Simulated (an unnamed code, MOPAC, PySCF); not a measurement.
Potential energy curve for Si₂, triplet. Each curve is given relative to its own lowest point near equilibrium.

| R / Å | A | B | C | D |
|---|---|---|---|---|
| 1.82 | — | 21.9 | 163.9 | 163.9 |
| 1.92 | — | 35.7 | 82.6 | 77.2 |
| 2.04 | — | 63.8 | 38.3 | 23.5 |
| 2.13 | 13.1 | 0.0 | 10.5 | 7.8 |
| 2.18 | 4.7 | 74.9 | 3.1 | 5.4 |
| 2.25 | 0.0 | 69.7 | 0.0 | 1.5 |
| 2.34 | 3.5 | 66.7 | 5.8 | 0.0 |
| 2.38 | 7.6 | 67.0 | 11.0 | 2.0 |
| 2.46 | 19.4 | 71.0 | 26.7 | 9.8 |
| 2.61 | 50.0 | 88.9 | 64.9 | 33.8 |
| 2.81 | 98.1 | — | 120.0 | 75.6 |
| 3.05 | 155.7 | — | — | 129.6 |
| 3.36 | 218.4 | — | — | 194.9 |
| 3.74 | — | — | — | 261.4 |
| 4.08 | — | — | — | 294.9 |
| 4.60 | — | — | — | 322.8 |
| 5.00 | — | — | — | 336.6 |
| 5.48 | — | — | — | 346.6 |
| 6.10 | — | — | — | 349.9 |
| 6.73 | — | — | — | 350.8 |
| 7.91 | — | — | — | 351.3 |
| 9.09 | — | — | — | 351.4 |

Energies in kJ/mol.

Question: Assign the columns to these levels of theory: AM1, unrestricted, heats of formation in MOPAC; FIC MRCISD+Q on CASSCF(8,8)/cc-pVQZ, frozen core (unnamed code); CCSD on UHF/cc-pVQZ, frozen core (unnamed code); PySCF with unrestricted BP86/6-31G*, spherical d.

Answer: A is MRCISD+Q; B is AM1; C is UCCSD; D is UKS-BP86/6-31G*.

Dashes: no converged value, or the column stops at the first point that the program doubted or that broke a chosen test of continuity, which isn't proof of a fault.

The unrestricted determinant behind UKS-BP86/6-31G* is spin-contaminated at 3.74 to 9.09 Å (<S²> up to 3.0, against 2.00 for a pure triplet). The natural occupations jump between 2.04 and 2.13 Å in the active space behind MRCISD+Q. The unrestricted solution behind UCCSD changes between 2.81 and 3.05 Å, which can leave a kink. The unrestricted determinant behind UCCSD is spin-contaminated at 2.46 to 9.09 Å (<S²> up to 3.1, against 2.00 for a pure triplet).
